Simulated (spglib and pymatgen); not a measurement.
```
CELL_PARAMETERS angstrom
      6.01570     0.00000     0.00000
      0.00000     7.75649     0.00000
     -0.11147     0.00000     7.80142
ATOMIC_POSITIONS crystal
  Rb 0.51796 0.29422 0.25338
  Rb 0.48204 0.70578 0.74662
  Rb 0.48204 0.79422 0.24662
  Rb 0.51796 0.20578 0.75338
  Mn 0.00000 0.00000 0.00000
  Mn 0.00000 0.50000 0.50000
  Mn 0.00000 0.00000 0.50000
  Mn 0.00000 0.50000 0.00000
  F  0.71356 0.93498 0.95381
  F  0.28644 0.06502 0.04619
  F  0.28644 0.43498 0.54619
  F  0.71356 0.56502 0.45381
  F  0.71284 0.94681 0.55115
  F  0.28716 0.05319 0.44885
  F  0.28716 0.44681 0.94885
  F  0.71284 0.55319 0.05115
  F  0.90387 0.23277 0.99849
  F  0.09613 0.76723 0.00151
  F  0.09613 0.73277 0.50151
  F  0.90387 0.26723 0.49849
  F  0.07784 0.01419 0.73500
  F  0.92216 0.98581 0.26500
  F  0.92216 0.51419 0.76500
  F  0.07784 0.48581 0.23500
```

Convert this structure to an XYZ file.


```xyz
24
Lattice="6.0157 0.0000 0.0000 0.0000 7.7565 0.0000 -0.1115 0.0000 7.8014" Properties=species:S:1:pos:R:3 pbc="T T T"
Rb     3.0876     2.2821     1.9767
Rb     2.8166     5.4744     5.8247
Rb     2.8723     6.1604     1.9240
Rb     3.0319     1.5961     5.8774
Mn     0.0000     0.0000     0.0000
Mn    -0.0557     3.8782     3.9007
Mn    -0.0557     0.0000     3.9007
Mn     0.0000     3.8782     0.0000
F      4.1862     7.2522     7.4411
F      1.7180     0.5043     0.3603
F      1.6623     3.3739     4.2611
F      4.2420     4.3826     3.5404
F      4.2268     7.3439     4.2998
F      1.6774     0.4126     3.5017
F      1.6217     3.4657     7.4024
F      4.2825     4.2908     0.3990
F      5.3261     1.8055     7.7896
F      0.5781     5.9510     0.0118
F      0.5224     5.6837     3.9125
F      5.3818     2.0728     3.8889
F      0.3863     0.1101     5.7340
F      5.5179     7.6464     2.0674
F      5.4622     3.9883     5.9681
F      0.4421     3.7682     1.8333
```

Coordinates from mp-553981 of the Materials Project (computed, not measured). Analysis: spglib and pymatgen, 0.01 Å.
